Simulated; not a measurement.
Reaction: CH2O2 (SMILES O=CO) + H+ → CH3O2+ (SMILES O=C[OH2+]) (another site lies 19 kcal/mol lower at wB97M-V/def2-TZVPD)
Each species at its own B3LYP-D3(BJ)/def2-TZVP minimum, one conformer.

Total energies in hartree. UHF or UKS for unpaired electrons; spin-orbit terms are left out. Correlated methods leave the cores frozen. No relativity.

```tsv
species	HF/cc-pVTZ	CCSD(T)/cc-pVTZ	HF/cc-pVQZ	CCSD(T)/cc-pVQZ	CCSD(T)/cc-pVDZ	CCSDT(Q)/cc-pVDZ
1: CH2O2 (SMILES O=CO)	-188.84121	-189.50180	-188.85603	-189.56158	-189.30834	-189.31046
2: CH3O2+ (SMILES O=C[OH2+])	-189.10047	-189.76548	-189.11478	-189.82252	-189.57839	-189.58073
```

Question: Work out the proton affinity (electronic), positive where energy is released in kJ/mol: take Hartree-Fock from cc-pVQZ, extrapolate the CCSD(T) correlation energy as X^-3 (X = 3, 4), and add CCSDT(Q) - CCSD(T) in cc-pVDZ. 1 hartree = 2625.5 kJ/mol.

Answer: 
Species 1: correlation (64·(-0.70555) - 27·(-0.66059))/37 = -0.73836; step -0.00212; E1 = -188.85603 + (-0.73836) + (-0.00212) = -189.59651
H+ has no electrons: E = 0
Species 2: correlation (64·(-0.70774) - 27·(-0.66501))/37 = -0.73892; step -0.00234; E2 = -189.11478 + (-0.73892) + (-0.00234) = -189.85604
+1·E1 -1·E2 = 0.25953 hartree = 681.4 kJ/mol.
